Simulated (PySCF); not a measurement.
Gas-phase reaction: 3 (CH₃)₃SiOH + 2 Si₃O₃ → 3 (H₂SiO)₃ + 3 C₃H₄ (cyclic)

Method: PySCF energies (xtb for GFN2) plus ideal-gas RRHO corrections (1 bar). † marks an energy on the PBE0/def2-TZVP geometry and frequencies; other levels use their own. 6-31G* has spherical d functions here. All species are closed-shell singlets. B3LYP is the form with VWN-RPA correlation. Si₃O₃, (H₂SiO)₃: computed as isolated molecules; such fragments, hydroxides, amides, oligomers or adducts are transient or little studied in the gas.

ωB97M-V/def2-TZVP† gives ΔH°(298 K) = 295 kJ.

**Question.** What do B3LYP/6-31G*, r2SCAN/def2-TZVP†, GFN2-xTB give?

**Answer.** B3LYP/6-31G*: 293 kJ; r2SCAN/def2-TZVP†: 187 kJ; GFN2-xTB: -740 kJ. For scale, ΔH°(298 K) is 295 kJ at this level, 184 kJ at ωB97X-V/def2-TZVP†, and runs from -740 to 328 kJ over the 18 levels computed.
